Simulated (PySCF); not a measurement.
Calculation: ωB97X-D3(BJ)/def2-TZVP // PBE0-D3(BJ)/def2-SVP (PySCF). Gas-phase values, no solvent. One relaxed conformer stands for a flexible species; it need not be the lowest. Delta-SCF ions had no search for a lower state. Excitations are Tamm–Dancoff values on a coarser integration grid. The basis has no diffuse functions, so Rydberg states are missing or too high.

Reference species (SMILES): `C1=[CH][AlH][C](c2cccs2)=C1` (Al–C–C–S torsion 180°) (neutral, multiplicity 1).

```yaml
vertical ionisation energy (Delta-SCF): 7.46 eV
S1 oscillator strength: 0.176
vertical electron affinity (Delta-SCF): 0.77 eV
S1 excitation (TDA): 3.09 eV
```

After one change: the vertical ionisation energy (Delta-SCF) goes up by 0.10 eV; the S1 oscillator strength rises by 0.278; the vertical electron affinity (Delta-SCF) falls by 0.44 eV; the S1 excitation (TDA) goes up by 0.84 eV.

Q: What was changed between the two runs? The new species is one of these.
A) `c1csc(-c2ccc[se]2)c1` (S–C–C–Se torsion 180°)
B) `CC1(C)C=CC=C1c1cccs1` (C–C–C–S torsion 179°)
C) `B1C=CC=C1c1cccs1` (C–C–C–S torsion 0°)
D) `C1=[CH][GeH2][C](c2cccs2)=C1` (Ge–C–C–S torsion 180°)

A: D, `C1=[CH][GeH2][C](c2cccs2)=C1` (Ge–C–C–S torsion 180°)
